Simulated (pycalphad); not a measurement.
Effect of Al content in Cu-Al

All values are pycalphad results on the COST 507 light-alloy database (1999) (1 atm), not direct measurements. The database dates from 1999; later assessments differ in places, in temperatures and in the compounds included. Phase fractions are per mole of atoms. Diffusion is slow at the low end, where real alloys seldom reach equilibrium.

One of these alloys has its liquidus at 1359 K, its solidus at 1359 K, and holds FCC_A1 1.00 at 525 K. Which?
A) Cu-8.1Al (at.%)
B) Cu-12.15Al (at.%)
C) Cu-2.03Al (at.%)
D) Cu-24.3Al (at.%)
E) Cu-16.2Al (at.%)

C, Cu-2.03Al (at.%). The others: Cu-8.1Al (at.%), liquidus 1352, solidus 1351; Cu-12.15Al (at.%), liquidus 1340, solidus 1335; Cu-16.2Al (at.%), liquidus 1321, solidus 1310; Cu-24.3Al (at.%), liquidus 1319, solidus 1318

FCC_A1 is fcc.
